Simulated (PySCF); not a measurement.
BeF, SMILES [Be+][F], charge +1.

The structure is a stationary point at PBE0-D3(BJ)/def2-TZVPD. The multiplicity is an assumed one; other spin states were not compared.

The numbers are results of PBE0-D3(BJ)/def2-TZVPD run with PySCF, not measurements.

Harmonic, unscaled wavenumbers; measured fundamentals usually lie a few per cent lower.

```csv
mode,ν (cm⁻¹),IR (km/mol),Raman (Å⁴/amu),depolarisation,moving atoms (share of kinetic energy)
1,1431,259.7,9.6,0.03,"Be 68 %, F 32 %"
```
